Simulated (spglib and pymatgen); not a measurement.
Simulated powder pattern, Co Kα, λ = 1.79026 Å (kinematic, ideal powder, no thermal factors, no anomalous dispersion; the 14 strongest lines at most, above 1 %, up to 2θ = 90°):

| 2θ (°) | I/Imax (%) |
|---|---|
| 14.40 | 43 |
| 24.39 | 26 |
| 29.03 | 18 |
| 29.37 | 69 |
| 35.13 | 75 |
| 35.26 | 78 |
| 35.91 | 100 |
| 40.46 | 39 |
| 41.41 | 67 |
| 41.77 | 24 |
| 54.99 | 65 |
| 59.83 | 29 |
| 63.38 | 36 |
| 71.39 | 19 |

Question: To which candidate does the pattern belong?
A. VCdO3, Pnma (No. 62), a = 14.2840 Å, b = 3.5897 Å, c = 5.2648 Å, α = β = γ = 90.00°
B. V4Ag2O11, C2/m (No. 12), a = 15.2260 Å, b = 3.5581 Å, c = 9.4077 Å, α = γ = 90.00°, β = 127.10°
C. TiCdO3, Pna2₁ (No. 33), a = 5.4290 Å, b = 5.3125 Å, c = 7.6469 Å, α = β = γ = 90.00°
D. LiVO3, C2/c (No. 15), a = 10.2627 Å, b = 8.3271 Å, c = 5.8346 Å, α = γ = 90.00°, β = 111.59°

Answer: A, VCdO3, Pnma (No. 62), a = 14.2840 Å, b = 3.5897 Å, c = 5.2648 Å, α = β = γ = 90.00°

Other candidates: V4Ag2O11, DFT-relaxed, Materials Project mp-19402; TiCdO3, DFT-relaxed, Materials Project mp-5052; LiVO3, DFT-relaxed, Materials Project mp-19373.

Structure: Materials Project mp-556857, relaxed with DFT. By spglib and pymatgen, symprec 0.01 Å.
